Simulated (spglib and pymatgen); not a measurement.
Simulated powder pattern, Fe Kα, λ = 1.93735 Å (kinematic, ideal powder, no thermal factors, no anomalous dispersion; the 14 strongest lines at most, above 1 %, up to 2θ = 90°):

```tsv
2θ (°)	I/Imax (%)
26.01	18
35.19	40
39.80	42
44.56	33
52.32	41
53.49	15
55.95	54
58.01	100
61.26	92
74.20	17
74.40	12
75.98	7.9
78.86	10
85.80	13
```

Task: Pick the candidate that matches the pattern.
A) TaCo3, R-3m, hexagonal axes (No. 166), a = b = 5.1096 Å, c = 18.5839 Å, α = β = 90.00°, γ = 120.00°
B) TaS2, P-3m1 (No. 164), a = b = 3.3829 Å, c = 6.1680 Å, α = β = 90.00°, γ = 120.00°
C) TaS2, R3m, hexagonal axes (No. 160), a = b = 3.3376 Å, c = 18.9852 Å, α = β = 90.00°, γ = 120.00°
D) TaAs, I4₁md (No. 109), a = b = 3.4436 Å, c = 11.7359 Å, α = β = γ = 90.00°

Result: A, TaCo3, R-3m, hexagonal axes (No. 166), a = b = 5.1096 Å, c = 18.5839 Å, α = β = 90.00°, γ = 120.00°

Other candidates: TaS2, DFT-relaxed, Materials Project mp-10014; TaAs, DFT-relaxed, Materials Project mp-1936; TaS2, DFT-relaxed, Materials Project mp-1690.

The structure is the DFT-relaxed one (GGA, GGA+U or r2SCAN) of Materials Project entry mp-7851. Worked out with spglib and pymatgen to 0.01 Å.
